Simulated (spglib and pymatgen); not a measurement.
# CoTc₃: a form to analyse

A powder of CoTc3 is hexagonal.

Simulated powder pattern, Cu Kα, λ = 1.54184 Å (kinematic, ideal powder, no thermal factors, no anomalous dispersion; the 18 strongest lines at most, above 1 %, up to 2θ = 90°):

```tsv
2θ (°)	I/Imax (%)
19.23	1.5
28.44	3.9
33.63	1.6
39.03	25
42.22	26
44.60	100
57.00	1.1
58.84	14
70.70	16
78.87	18
83.84	2.6
85.92	19
87.56	14
```

Task: Index the lines and give the lattice centring and cell parameters.

Result: Centring P, a = 5.3299 Å, b = 5.3299 Å, c = 4.2807 Å, α = 90.00°, β = 90.00°, γ = 120.00°. Lines: 19.23° (1 0 -1 0), 28.44° (1 0 -1 1), 33.63° (1 1 -2 0), 39.03° (2 0 -2 0), 42.22° (0002), 44.60° (2 0 -2 1), 57.00° (2 1 -3 1), 58.84° (2 0 -2 2), 70.70° (2 2 -4 0), 78.87° (2 0 -2 3), 83.84° (4 0 -4 0), 85.92° (2 2 -4 2), 87.56° (4 0 -4 1). The structure behind the pattern has space group P6₃/mmc (No. 194); the lines alone need not fix it.

Structure: Materials Project mp-865733, relaxed with DFT. (spglib and pymatgen; tolerance 0.01 Å.)
